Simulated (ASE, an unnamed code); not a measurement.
One thermal frame of Mg (hcp), cell Mg64, with the crystal as the starting point [in the CHGNet run: it stayed crystalline; mean temperature 298 K (target 300 K); density 1.72 g/cm³], 300 K, computed in the unnamed code (plane waves, PAW) at several levels on the same positions and k-sampling (one point, (1/4, 1/4, 1/4)); no spin polarisation or spin-orbit coupling.

The frame comes from MD with CHGNet (ASE). The base level is PBE (cutoff 420 eV), whose static pressure on this k-sampling is 0.1 GPa. On the run's last frame a denser k-mesh moved the forces by 0.020 eV/Å rms, the static pressure by -0.02 GPa and the free energy by -10 meV/atom, which is about how far such values are converged. CHGNet's forces on these frames are only 0.68 times the DFT ones, so the atoms are displaced more than DFT's own dynamics would at this temperature. That check is the base level's. Differences between levels on one k-sampling err less than the absolute values. Cutoffs of the other levels: 500 eV for r2SCAN, the files' default (420 eV for most) otherwise. Volume per atom 23.46 Å³.

```json
[
 {"level": "PBE", "static pressure less the base's (GPa)": "0", "rms force change from the base (eV/Å)": "0", "cost": "(base)"},
 {"level": "r2SCAN", "static pressure less the base's (GPa)": "-0.7", "rms force change from the base (eV/Å)": "0.03", "cost": "very roughly 3 core-minutes"},
 {"level": "PBEsol", "static pressure less the base's (GPa)": "-0.7", "rms force change from the base (eV/Å)": "0.00", "cost": "very roughly 80 core-seconds"},
 {"level": "LDA", "static pressure less the base's (GPa)": "-2.0", "rms force change from the base (eV/Å)": "0.03", "cost": "around 70 core-seconds (rough)"}
]
```

The unnamed code is a program for electronic structure.
